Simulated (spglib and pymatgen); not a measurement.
## SrTcO3: one structure

```cif
data_O3SrTc
_chemical_formula_sum 'Sr1 Tc1 O3'
_space_group_name_H-M_alt 'Pm-3m'
_space_group_IT_number 221
_space_group_name_Hall '-P 4 2 3'
_cell_length_a 3.96239
_cell_length_b 3.96239
_cell_length_c 3.96239
_cell_angle_alpha 90.000
_cell_angle_beta 90.000
_cell_angle_gamma 90.000
loop_
_atom_site_label
_atom_site_type_symbol
_atom_site_symmetry_multiplicity
_atom_site_Wyckoff_symbol
_atom_site_fract_x
_atom_site_fract_y
_atom_site_fract_z
_atom_site_occupancy
Sr1 Sr 1 a 0.00000 0.00000 0.00000 1
Tc1 Tc 1 b 0.50000 0.50000 0.50000 1
O1 O 3 c 0.00000 0.50000 0.50000 1
```

**Question.** Treat the ions as point charges Sr +2, Tc +4, O -2: what are the Madelung potentials and the lattice sum per formula unit?

**Answer.** Ewald energy -179.92 eV per SrTcO3 (-17360 kJ/mol). Potentials: Sr (1a) -19.58 V, Tc (1b) -44.98 V, O (3c) 23.46 V (zero of potential: the cell average). This is the point-charge term alone, without repulsion, polarisation or covalency.

Coordinates from mp-12631 of the Materials Project (computed, not measured). (spglib and pymatgen; tolerance 0.01 Å.)
